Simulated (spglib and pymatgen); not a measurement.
Space group Fd-3m, origin choice 1 (No. 227); a = b = c = 8.455 Å, α = β = γ = 90.00°

| atom | site | symmetry | x | y | z |
|---|---|---|---|---|---|
| Er | 8a | -43m | 0.0000 | 0.0000 | 0.0000 |
| Mg | 16d | .-3m | 0.6250 | 0.6250 | 0.6250 |

In the conventional cell, repeated periodically, the Mg atom at (0.6250, 0.6250, 0.6250) of the first cell is removed; no atom relaxes.

**Question.** What space group results, and how do the sites split?

**Answer.** Trigonal, point group -3m (order 12, from 48), Pearson symbol hR23. Geometry alone; nothing is said of energy. Sites in one of the equivalent settings:

Space group R-3m, hexagonal axes (No. 166); a = 11.956 Å, b = 11.956 Å, c = 14.644 Å, α = 90.00°, β = 90.00°, γ = 120.00°

| atom | site | symmetry | x | y | z |
|---|---|---|---|---|---|
| Er | 6c | 3m | 0.0000 | 0.0000 | 0.1250 |
| Er | 18h | .m | 0.5000 | 0.5000 | 0.1250 |
| Mg | 18h | .m | 0.1667 | 0.0833 | 0.3333 |
| Mg | 9d | .2/m | 0.5000 | 0.5000 | 0.5000 |
| Mg | 18f | .2 | 0.0000 | 0.2500 | 0.0000 |

Coordinates from mp-1184269 of the Materials Project (computed, not measured). By spglib and pymatgen, symprec 0.01 Å.
